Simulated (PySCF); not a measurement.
Nb(S)(Cl)2(Me) (CH3Cl2NbS), SMILES [Cl][Nb]([Cl])([CH3])=[S], multiplicity 1. The structure is a stationary point at B3LYP-D3(BJ)/def2-SVP. The multiplicity is an assumed one; no other spin state was optimised. The structure was generated by enumeration; whether it is a known compound was not checked. The def2 effective core potentials stand for the cores of Nb; spin–orbit coupling is left out.

Computed equilibrium geometry at B3LYP-D3(BJ)/def2-SVP (PySCF confirms it by a frequency run) as bond lengths and angles, and its point group:
point group Cs.
Atoms: Nb1 S2 Cl3 Cl4 C5 H6 H7 H8. Bonded distances (Å): Nb1–S2 2.138, Nb1–Cl3 2.297, Nb1–Cl4 2.297, Nb1–C5 2.127, C5–H6 1.103, C5–H7 1.105, C5–H8 1.103. Bond angles (°): S2–Nb1–Cl3 110.9, S2–Nb1–Cl4 110.9, S2–Nb1–C5 103.1, Cl3–Nb1–Cl4 116.9, Cl3–Nb1–C5 106.9, Cl4–Nb1–C5 106.9, Nb1–C5–H6 110.4, Nb1–C5–H7 107.8, Nb1–C5–H8 110.4, H6–C5–H7 109.8, H6–C5–H8 108.6, H7–C5–H8 109.8.
